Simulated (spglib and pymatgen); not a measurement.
The cell below is in an arbitrary setting: basis, origin, orientation and order of atoms are not standard.

```yaml
crystal:
  lattice:
    - [3.62295, 6.27456, 0.00000]
    - [3.62295, -6.27456, 0.00000]
    - [6.04814, -6.27456, -9.20727]
  atoms:
    - { symbol: As, position: [0.98255, 0.64010, 0.54479] }
    - { symbol: As, position: [0.50253, 0.04717, 0.98956] }
    - { symbol: As, position: [0.83439, 0.71531, 0.98956] }
    - { symbol: As, position: [0.65065, 0.97659, 0.54454] }
    - { symbol: As, position: [0.17063, 0.38366, 0.98931] }
    - { symbol: As, position: [0.31879, 0.30845, 0.54454] }
    - { symbol: Na, position: [0.57659, 0.01188, 0.76705] }
    - { symbol: Sn, position: [0.70121, 0.84335, 0.39420] }
    - { symbol: Sn, position: [0.11797, 0.51441, 0.13990] }
    - { symbol: Sn, position: [0.36628, 0.17443, 0.39419] }
    - { symbol: Sn, position: [0.03521, 0.50935, 0.39420] }
    - { symbol: Sn, position: [0.45197, 0.18041, 0.13990] }
    - { symbol: Sn, position: [0.78690, 0.84933, 0.13991] }
    - { symbol: Sr, position: [0.24313, 0.34534, 0.76705] }
    - { symbol: Sr, position: [0.91005, 0.67842, 0.76705] }
```

Question: Find the space group, the conventional cell and the occupied Wyckoff positions.

Answer: Monoclinic, point group 2/m, Pearson symbol mS30; the primitive cell holds 15 atoms. Sites, in one of the equivalent choices of origin:

Space group C2/m (No. 12); a = 7.246 Å, b = 12.549 Å, c = 9.521 Å, α = γ = 90.00°, β = 104.76°

```csv
atom,site,symmetry,x,y,z
Na,2a,2/m,0.0000,0.0000,0.0000
Sr,4g,2,0.0000,0.3335,0.0000
Sn,8j,1,0.2916,0.1670,0.3729
Sn,4i,m,0.2103,0.0000,0.6271
As,4i,m,0.4060,0.0000,0.2223
As,8j,1,0.4081,0.3341,0.2225
```

Structure: Materials Project mp-1220888, relaxed with DFT. By spglib and pymatgen, symprec 0.01 Å.
